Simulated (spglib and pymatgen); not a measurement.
## Sn₇Ir₅ structure problem

```
CELL_PARAMETERS angstrom
     -4.29490     4.29490     3.25737
      4.29490    -4.29490     3.25737
      4.29490     4.29490    -3.25737
ATOMIC_POSITIONS crystal
  Sn 0.27619 0.70577 0.00000
  Sn 0.27619 0.27619 0.57042
  Sn 0.70577 0.27619 0.00000
  Sn 0.70577 0.70577 0.42958
  Sn 0.08302 0.58302 0.50000
  Sn 0.58302 0.08302 0.50000
  Sn 0.09739 0.09739 0.00000
  Ir 0.82238 0.57755 0.75517
  Ir 0.06721 0.82238 0.24483
  Ir 0.82238 0.06721 0.24483
  Ir 0.57755 0.82238 0.75517
  Ir 0.49710 0.49710 0.00000
```

Question: Give the reciprocal lattice vectors (with 2π) and the volume of the Brillouin zone.

Answer: rows in 1/Å:
```
0.0000  0.7315  0.9645
0.7315  0.0000  0.9645
0.7315  0.7315  0.0000
```

Zone volume 1.032 Å⁻³.

Question: Reduce the Γ-centred 10×10×10 Monkhorst–Pack mesh by symmetry and time reversal: how many points are left?

Answer: 102 of 1000.

Coordinates from mp-20466 of the Materials Project (computed, not measured). (spglib and pymatgen; tolerance 0.01 Å.)
